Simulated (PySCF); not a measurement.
Gas-phase reaction: 5 CH2 + C4H2 ⇌ 3 C3H4 (propyne)

Computed with PySCF and rigid-rotor harmonic-oscillator thermochemistry at 1 bar. 'Table' is the NASA 1993 thermochemical table (part measured, part estimated). After a fit of one offset per element over all species, the range-separated, M06-2X, PBE0/def2-QZVP and CCSD(T)/def2-TZVPP enthalpies, where run, lie to one side of the table for C4H2 (+23 kJ/mol): a fault of the table's entry, another state or a shared error of the levels is possible; this was not checked at source. † marks an energy on the PBE0/def2-TZVP geometry and frequencies. CCSD(T) freezes the core. Open shells (unrestricted): CH2 (multiplicity 3); the rest are closed-shell singlets. CCSD(T) isn't extrapolated to the basis-set limit. The table's entry may be an old estimate for CH2, C4H2 (not checked at source).

PBE0/def2-SVP† gives ΔH°(298 K) = -1813.8 kJ.

Question: What does CCSD(T)/def2-SVP† give, and where does the table lie?

Answer: CCSD(T)/def2-SVP†: -1760.1 kJ. Table: -1840.5 kJ.
